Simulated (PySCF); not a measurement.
Gas-phase reaction: 2 C2H2 (acetylene) + H2 → C4H6 (butadiene)

Computed with PySCF (xtb for GFN2) and rigid-rotor harmonic-oscillator thermochemistry at 1 bar. The comparison is the NASA 1993 polynomial table, which mixes measured and estimated data. † marks an energy on the PBE0/def2-TZVP geometry and frequencies; other levels use their own. CCSD(T) freezes the core. 6-31G* has spherical d functions here. All species are closed-shell singlets. CCSD(T) isn't extrapolated to the basis-set limit; its ΔH°(298 K) is -367.5 kJ in def2-SVP and -347.6 kJ in def2-TZVPP. The harmonic model lacks anharmonicity and excited electronic states, which grow with temperature; levels with a mode under 35 cm⁻¹ are left out. Internal rotation in C4H6 (butadiene) is treated as a harmonic vibration of one conformer, which makes the entropy rough.

```tsv
level	ΔH°(298 K), kJ	minus table	ΔG°(1800 K), kJ
table	-346.4	-	131.6
BLYP/def2-TZVP†	-323.1	23.3	164.4
CCSD(T)/def2-SVP†	-367.5	-21.1	120.0
GFN2-xTB	-368.8	-22.4	120.6
HF/6-31G*	-368.9	-22.5	114.9
HF/def2-TZVP†	-337.9	8.5	149.6
PBE/def2-SVP	-415.3	-68.9	69.7
PBE/def2-TZVP†	-380.5	-34.1	107.0
LDA/def2-TZVP†	-455.4	-109.0	32.1
ωB97M-V/def2-TZVP†	-359.4	-13.0	128.1
```
